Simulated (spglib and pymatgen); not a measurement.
Simulated powder pattern, Fe Kα, λ = 1.93735 Å (kinematic, ideal powder, no thermal factors, no anomalous dispersion; the 14 strongest lines at most, above 1 %, up to 2θ = 90°):

| 2θ (°) | I/Imax (%) |
|---|---|
| 17.74 | 13 |
| 30.12 | 24 |
| 35.92 | 11 |
| 39.66 | 100 |
| 41.09 | 71 |
| 54.57 | 15 |
| 55.10 | 12 |
| 55.70 | 28 |
| 59.51 | 36 |
| 70.98 | 15 |
| 72.87 | 8.8 |
| 73.91 | 36 |
| 85.44 | 13 |
| 89.16 | 12 |

Pick the candidate that matches the pattern.
A) SrNdFeO4, I4mm (No. 107), a = b = 3.9034 Å, c = 12.5666 Å, α = β = γ = 90.00°
B) SrFe3(PO4)3, Imma (No. 74), a = 10.5876 Å, b = 13.6154 Å, c = 6.6189 Å, α = β = γ = 90.00°
C) Sr3FeMoO7, I4mm (No. 107), a = b = 4.0366 Å, c = 20.7071 Å, α = β = γ = 90.00°
D) SrNdMnO4, I4mm (No. 107), a = b = 3.8569 Å, c = 12.8010 Å, α = β = γ = 90.00°

A, SrNdFeO4, I4mm (No. 107), a = b = 3.9034 Å, c = 12.5666 Å, α = β = γ = 90.00°

Other candidates: SrFe3(PO4)3, DFT-relaxed, Materials Project mp-555399; Sr3FeMoO7, DFT-relaxed, Materials Project mp-1218421; SrNdMnO4, DFT-relaxed, Materials Project mp-1217982.

Coordinates from mp-1218098 of the Materials Project (computed, not measured). (spglib and pymatgen; tolerance 0.01 Å.)
